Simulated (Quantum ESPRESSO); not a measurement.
Quick settings and what they miss: Cu₃Sn (P1, 4 atoms in the cell)

Self-consistent single point.

```yaml
crystal:
  lattice:
    - [0.00000, 3.08303, 3.08303]
    - [3.08303, 0.00000, 3.08303]
    - [3.08303, 3.08303, 0.00000]
  atoms:
    - { symbol: Cu, position: [0.48261, 0.51855, 0.49643] }
    - { symbol: Cu, position: [0.74733, 0.74593, 0.75286] }
    - { symbol: Cu, position: [0.25623, 0.24671, 0.25516] }
    - { symbol: Sn, position: [0.01382, 0.98881, 0.99556] }
```

Method of the run: LDA (PZ), PSlibrary PAW (LDA) pseudopotentials (plane waves; Quantum ESPRESSO).

Base settings: ecutwfc = 55 Ry; ecutrho = 330 Ry; occupations = smearing; smearing = methfessel-paxton; degauss = 0.0147 Ry; potentials = {Cu: Cu.pz-dn-kjpaw_psl.1.0.0.UPF, Sn: Sn.pz-dn-kjpaw_psl.1.0.0.UPF}; K_POINTS = automatic 6 6 6 0 0 0; conv_thr = 1e-10 Ry; mixing_beta = 0.7.

Tight run (finer mesh or higher cutoff; not a proven limit): ecutwfc: 55 Ry → 77 Ry; ecutrho: 330 Ry → 462 Ry; conv_thr: 1e-10 Ry → 7.3e-11 Ry; K_POINTS: automatic 6 6 6 0 0 0 → automatic 9 9 9 0 0 0. It gave Fermi level (on the code's own zero) 12.87 eV; pressure -9.97 GPa; largest force (vector length) 0.344 eV/Å.

Quick runs, as changes from the base:
- A: the base itself
- B: ecutwfc: 55 Ry → 28 Ry; ecutrho: 330 Ry → 168 Ry; K_POINTS: automatic 6 6 6 0 0 0 → automatic 2 2 2 0 0 0
- C: ecutwfc: 55 Ry → 28 Ry; ecutrho: 330 Ry → 168 Ry; pseudopotentials: {Cu: Cu.pz-dn-kjpaw_psl.1.0.0.UPF, Sn: Sn.pz-dn-kjpaw_psl.1.0.0.UPF} → {Cu: Cu.pbe-dn-kjpaw_psl.1.0.0.UPF, Sn: Sn.pbe-dn-kjpaw_psl.1.0.0.UPF}; K_POINTS: automatic 6 6 6 0 0 0 → automatic 8 8 8 0 0 0; input_dft: default → pbesol [PBEsol]

Energies are extrapolated to zero smearing width, which holds to low order in the width alone (under cold and Methfessel-Paxton smearing the free energy itself is taken).

Dashes: time of B, under 30 s; energy of C, another energy zero.

† marks runs with another functional, U, potentials or spin treatment: their distance from the tight run is not a convergence error alone.

The count of work is k-points × plane waves × bands × iterations; it is no time. Core times come from one kind of shared machine and are given to one figure; runs under 30 s give none.

The starting cell comes from a database of computed structures (which also holds hypothetical and non-ambient phases and stackings), without a prior relaxation at this level. Its atoms were displaced at random from the sites of space group no. 225. Spin polarisation is off. In the base run, with a pressure of about -11 GPa the cell is away from its equilibrium volume at this level.

```csv
run,energy less tight (meV/atom),pressure less tight (GPa),largest miss in a force vector (eV/Å),count of work / tight,core time / tight (rough)
A,35.6,-1.02,0.026,0.19,0.2
B,4990.2,-257.41,0.447,0.0051,–
C†,–,-249.87,0.068,0.17,0.2
```

Among the runs at the tight run's level, the energy misses run from 35.6 to 4990.2 meV/atom.

Left out of this page: 3 runs of the series outside the window shown, repeating another row's setting, or not comparable.
